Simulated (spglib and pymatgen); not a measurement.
Total pair distribution g(r) of the ideal crystal, all pairs weighted alike, broadened by a Gaussian of σ = 0.08 Å:

```
r (Å) | g(r)
      2.3 |  0.00
      2.4 |  0.05
      2.5 | ######## 0.97
      2.6 | ############################## 3.84
      2.7 | ########################## 3.30
      2.8 | ##### 0.61
      2.9 |  0.02
      3.0 |  0.00
      3.1 |  0.00
      3.2 |  0.05
      3.3 | #### 0.48
      3.4 | ############## 1.75
      3.5 | ##################### 2.72
      3.6 | ########### 1.39
      3.7 | #### 0.49
      3.8 | #### 0.52
      3.9 | ##### 0.59
      4.0 | ###### 0.75
      4.1 | ########## 1.23
      4.2 | ################### 2.46
      4.3 | ########################### 3.49
      4.4 | ####################### 2.96
      4.5 | ########### 1.45
      4.6 | ### 0.44
      4.7 |  0.04
      4.8 |  0.00
      4.9 |  0.00
      5.0 |  0.00
      5.1 |  0.03
      5.2 | ### 0.42
      5.3 | ########## 1.34
      5.4 | ######### 1.18
      5.5 | ###### 0.76
      5.6 | #### 0.47
      5.7 | ## 0.22
      5.8 | ## 0.25
      5.9 | ####### 0.96
      6.0 | ############# 1.70
```

Task: To which candidate does the pair distribution belong?
A. Sr(GaTe2)2, Cccm (No. 66), a = 6.7713 Å, b = 11.7897 Å, c = 11.8516 Å, α = β = γ = 90.00°
B. InGaTe2, I4/mcm (No. 140), a = b = 8.5703 Å, c = 6.8197 Å, α = β = γ = 90.00°
C. Sr(AlGa)2, I4/mmm (No. 139), a = b = 4.3597 Å, c = 11.0058 Å, α = β = γ = 90.00°

Result: A, Sr(GaTe2)2, Cccm (No. 66), a = 6.7713 Å, b = 11.7897 Å, c = 11.8516 Å, α = β = γ = 90.00°

Other candidates: InGaTe2, DFT-relaxed, Materials Project mp-20408; Sr(AlGa)2, DFT-relaxed, Materials Project mp-1207102.

Structure: Materials Project mp-6987, relaxed with DFT. (spglib and pymatgen; tolerance 0.01 Å.)
